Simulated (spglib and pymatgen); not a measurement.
```
CELL_PARAMETERS angstrom
      0.00000     2.87427     2.87427
      2.87427     0.00000     2.87427
      2.87427     2.87427     0.00000
ATOMIC_POSITIONS crystal
  Er 0.50000 0.50000 0.50000
  As 0.00000 0.00000 0.00000
```

**Question.** Compute the reciprocal basis b1, b2, b3 (a_i·b_j = 2π δ_ij).

**Answer.** rows in 1/Å:
```
-1.0930   1.0930   1.0930
 1.0930  -1.0930   1.0930
 1.0930   1.0930  -1.0930
```

Zone volume 5.223 Å⁻³.

**Question.** How many irreducible k-points remain of a Γ-centred 7×7×7 mesh, with time reversal?

**Answer.** 20 of 343.

Coordinates from mp-1688 of the Materials Project (computed, not measured). By spglib and pymatgen, symprec 0.01 Å.
